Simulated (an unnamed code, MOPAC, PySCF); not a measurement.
Gas-phase reaction in SMILES: CC(C)=O + 2 C (CH4) -> O=C (CH2O) [formaldehyde] + 2 CC (C2H6) [ethane]

Wanted: bond separation energy (enthalpy at 298 K), in kcal/mol. Set-up: no dispersion term unless named; no spin-orbit coupling; PM7 with its own dispersion and hydrogen-bond terms; six Cartesian d functions in 6-31G* and its kin unless marked 5d; non-relativistic. Ab initio and DFT rows: single points at B3LYP-D3(BJ) geometries (unnamed code), with unscaled harmonic terms from B3LYP/6-31G* (unnamed code) at its own minima. Semi-empirical rows: MOPAC heats of formation at their own minima for 298 K.

```
species     coefficient  E at M06-2X/6-31G* (5d) (PySCF), Eh  E at B3LYP/def2-TZVPD (unnamed code), Eh  H(298 K) - E, kcal/mol  heat of formation at PM7 (MOPAC), kcal/mol
----------  -----------  -----------------------------------  ----------------------------------  ----------------------  ------------------------------------------
CC(C)=O              -1                           -193.05539                          -193.23946                   56.75                                      -55.47
C (CH4)              -2                            -40.48157                           -40.53767                   30.76                                      -14.40
C=O (CH2O)           +1                           -114.44483                          -114.55520                   19.22                                      -25.54
CC (C2H6)            +2                            -79.77096                           -79.86423                   49.98                                      -18.20
```

Measured values: Active Thermochemical Tables 1.112 (ions: stationary electron), as tabulated in the package chemicals; they hold spin-orbit and core effects, anharmonicity.  Value to compare with, the measured value: 21.1 kcal/mol. 1 Eh = 627.5095 kcal/mol.

### Question
Work the quantity out at each level, and compare with the measured value.

### Answer

- M06-2X/6-31G* (5d): the sum of coefficient times E is 0.03178 Eh, or 19.94 kcal/mol; the thermal terms add 0.91. Result: 20.9 kcal/mol. Its error against the measured value is -0.2 kcal/mol.
- B3LYP/def2-TZVPD: the sum of coefficient times E is 0.03114 Eh, or 19.54 kcal/mol; the thermal terms add 0.91. Result: 20.5 kcal/mol. Its error against the measured value is -0.6 kcal/mol.
- PM7: the sum of coefficient times heat of formation is 22.33 kcal/mol; it needs no thermal term. Its error against the measured value is 1.2 kcal/mol.
